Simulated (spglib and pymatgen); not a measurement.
**MnFeP$_{2}$: one structure**

```cif
data_Fe2Mn2P4
_chemical_formula_sum 'Mn2 Fe2 P4'
_space_group_name_H-M_alt 'Pmc21'
_space_group_IT_number 26
_space_group_name_Hall 'P 2c -2'
_cell_length_a 3.00012
_cell_length_b 5.77609
_cell_length_c 5.18332
_cell_angle_alpha 90.000
_cell_angle_beta 90.000
_cell_angle_gamma 90.000
loop_
_atom_site_label
_atom_site_type_symbol
_atom_site_symmetry_multiplicity
_atom_site_Wyckoff_symbol
_atom_site_fract_x
_atom_site_fract_y
_atom_site_fract_z
_atom_site_occupancy
Mn1 Mn 2 a 0.00000 0.44875 0.00063 1
Fe1 Fe 2 b 0.50000 0.04968 0.00122 1
P1 P 2 b 0.50000 0.31442 0.30952 1
P2 P 2 a 0.00000 0.18345 0.68864 1
```

Which lines does a powder of this crystal give with Ag Kα radiation (λ = 0.560885 Å)?

Simulated powder pattern, Ag Kα, λ = 0.560885 Å (kinematic, ideal powder, no thermal factors, no anomalous dispersion; the 30 strongest lines at most, above 1 %, up to 2θ = 30°):

| 2θ (°) | d (Å) | I/Imax (%) | hkl |
|---|---|---|---|
| 8.34 | 3.858 | 4.5 | (011) |
| 11.14 | 2.888 | 14 | (020) |
| 12.09 | 2.662 | 63 | (110) |
| 12.42 | 2.592 | 20 | (002) |
| 12.76 | 2.523 | 13 | (021) |
| 13.60 | 2.368 | 34 | (111) |
| 16.44 | 1.961 | 6.2 | (102) |
| 16.70 | 1.931 | 50 | (121) |
| 16.72 | 1.929 | 52 | (022) |
| 17.37 | 1.857 | 100 | (112) |
| 17.88 | 1.805 | 29 | (031) |
| 19.51 | 1.655 | 16 | (013) |
| 19.91 | 1.622 | 3.5 | (122) |
| 19.93 | 1.620 | 31 | (130) |
| 20.91 | 1.546 | 2.7 | (032) |
| 21.55 | 1.500 | 24 | (200) |
| 23.26 | 1.391 | 4.1 | (041) |
| 24.32 | 1.331 | 2.5 | (220) |
| 24.95 | 1.298 | 4.4 | (202) |
| 25.00 | 1.296 | 6.6 | (004) |
| 25.13 | 1.289 | 3.5 | (221) |
| 25.19 | 1.286 | 5.0 | (033) |
| 25.68 | 1.262 | 13 | (141) |
| 27.27 | 1.190 | 3.0 | (104) |
| 27.40 | 1.184 | 21 | (222) |
| 27.44 | 1.182 | 5.5 | (024) |
| 27.85 | 1.165 | 15 | (114) |
| 28.14 | 1.154 | 13 | (231) |
| 28.80 | 1.128 | 8.9 | (051) |
| 29.23 | 1.112 | 8.8 | (213) |

Coordinates from mp-1221626 of the Materials Project (computed, not measured). Analysis: spglib and pymatgen, 0.01 Å.
